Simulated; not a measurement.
DFT, LDA, plane waves, the program's default PAW files: H2, long cell, atoms displaced (from the phase in space group 139, mp-850274) (H32), 32 atoms. Basis and mesh were picked for this test and aren't claimed converged.

```
Property                                                            Value
------------------------------  -----------------------------------------
cell                            3.57, 3.57, 57.15 Å; 105.6, 105.6, 117.5°
distance to the nearest atom                               0.65 to 0.80 Å
task                                                         single point
k mesh                                                              6×6×1
hamiltonian.xc                                                        lda
kind of files                                                         paw
scf.occupations.method                                        fermi_dirac
scf.occupations.width                                             0.05 eV
scf.initial_density.chi_scale                                         0.1
output.forces                                                        true
binding of workers (--pin)                                            off
k-point pools (--kpoint-pools)                                          1
memory maximum (--max-ram)                                           8GiB
accuracy                                                 medium (default)
basis.precision                                            auto (default)
basis.xc_grid                                                 1 (default)
scf.eigensolver.kind                                       auto (default)
scf.convergence.dr2_threshold                       5.52911e-07 (default)
scf.lower_state_search                                    light (default)
k-points after symmetry                                                20
bands at the start                                                     48
electrons                                                              32
plane waves at Γ                                                    10715
cutoff (eV)                                                           420
FFT grid                                                        24×24×384
symmetry operations                                                     1
```

Settings of this run: scf.mixing.algorithm = broyden, scf.mixing.preconditioner = kerker, scf.algorithm = auto; 4 threads.

| iteration | dr2 (eV) | Hψ |
|---|---|---|
| 1 | 2.33e1 | 6214 |
| 2 | 6.52e0 | 1663 |
| 3 | 1.54e-1 | 1089 |
| 4 | 2.77e-2 | 1329 |
| 5 | 1.02e-3 | 803 |
| 6 | 1.57e-4 | 837 |
| 7 | 1.34e-4 | 1086 |
| 8 | 7.83e-5 | 664 |
| 9 | 4.54e-5 | 868 |
| 10 | 2.01e-5 | 820 |
| 11 | 1.53e-5 | 525 |
| 12 | 5.85e-6 | 851 |
| 13 | 4.02e-6 | 592 |
| 14 | 3.26e-6 | 618 |
| 15 | 2.06e-6 | 568 |
| 16 | 1.69e-6 | 552 |
| 17 | 1.31e-6 | 544 |
| 18 | 8.69e-7 | 562 |
| 19 | 6.75e-7 | 568 |
| 20 | 4.92e-7 | 1680 |

It converged after 20 SCF iterations.

Question: Which change of one setting makes this cycle converge in far fewer steps?

Answer: Several could match; the one computed here: scf.mixing.preconditioner = auto (default) (7 SCF iterations) or scf.mixing.preconditioner = none (7 SCF iterations) or scf.mixing.q_tf = 0.5 1/Å (9 SCF iterations), all else kept. The other changes of this size gave: scf.mixing.algorithm = auto (default) (17); scf.mixing.q_tf = 1.5 1/Å (17). With more settings changed, the fewest of all runs of this system: scf.mixing.algorithm = auto (default), scf.mixing.preconditioner = auto (default), scf.algorithm = direct_min (5). In that run the program took: scf.eigensolver.kind band_cg, --slots 4. The first change moves the result by: energy under 0.001 meV/atom, forces (largest component) 0.16 meV/Å. Counts are of single runs.

Keys are those of the program.
